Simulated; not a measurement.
Geometry (Å), basis def2-TZVPPD:
```xyz
2

Au     0.00000     0.00000    -0.01933
H      0.00000     0.00000     1.52733
```

Output of a run of the program:

```
Functional definition: HF
integrals: 0.01 GiB planned
265 factors; integrals over basis functions are off by at most 1.0e0 eV
232 factors; integrals over basis functions are off by at most 7.2e-1 eV
mean field: 0.10 GiB planned
mean field evaluation 1: about -3670.4729 eV, gradient 3.3e1 eV
mean field evaluation 2: about -3672.7451 eV, gradient 2.4e1 eV
mean field evaluation 4: about -3674.4043 eV, gradient 1.2e0 eV
mean field evaluation 8: about -3674.4242 eV, gradient 3.3e-6 eV
mean field evaluation 16: about -3673.5313 eV, gradient 3.5e0 eV
mean field evaluation 32: about -3674.4057 eV, gradient 5.2e-1 eV
mean field -3674.42416158 eV, -135.0325973239 hartree, gradient 3.3e-6 eV, S^2 0.771487; 5 other end points of the search recorded, 0 dependent functions left out
4 core orbitals not correlated
reference -3674.42416158 eV, -135.0325973239 hartree; 6, 5 occupied and 66, 67 virtual orbitals, 232 factors
second order -9.79070318 eV of doubles, -0.00000000 eV of singles
Total energy: -3684.21486476 eV, -135.3923990294 hartree
```

Task: Write an input that produces this run.

Result: This is not unique; one that fits is 
Input for the program:
```yaml
crystal:
  periodic: [false, false, false]
  atoms:
    - {symbol: Au, position_ang: [-0.00000000, -0.00000000, -0.01933333]}
    - {symbol: H, position_ang: [0.00000000, 0.00000000, 1.52733346]}
basis:
  gaussian:
    orbitals: def2-TZVPPD.json
    fitting: {mean_field: def2-universal-jkfit, correlation: def2-TZVPPD-RIFIT.json}
total_charge: 1
magnetization: {spin_polarized: true, initial_magnetization: 1}
correlation: {method: mp2, electrons: outside_noble_gas}
```
A basis named .json is the Basis Set Exchange file of that set.
